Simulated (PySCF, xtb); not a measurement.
CF3O3S, SMILES [O]S(=O)(=O)C(F)(F)F (connectivity only; charge and spin as stated), charge -1, multiplicity 1.

GFN2-xTB run with xtb at its own geometry gives an orbital gap of 8.21 eV.

Coordinates come from a PBE0-D3(BJ)/def2-SVPD optimisation. The spin state was assumed, not searched. The isomer is the one that the SMILES or the coordinates give; other isomers of the formula were not compared.

Q: What does PBE/def2-SVPD run with PySCF give? (The exact figures need the calculation; the answer reports its results.)

A: gap 5.19 eV (levels -1.46 and 3.73 eV).
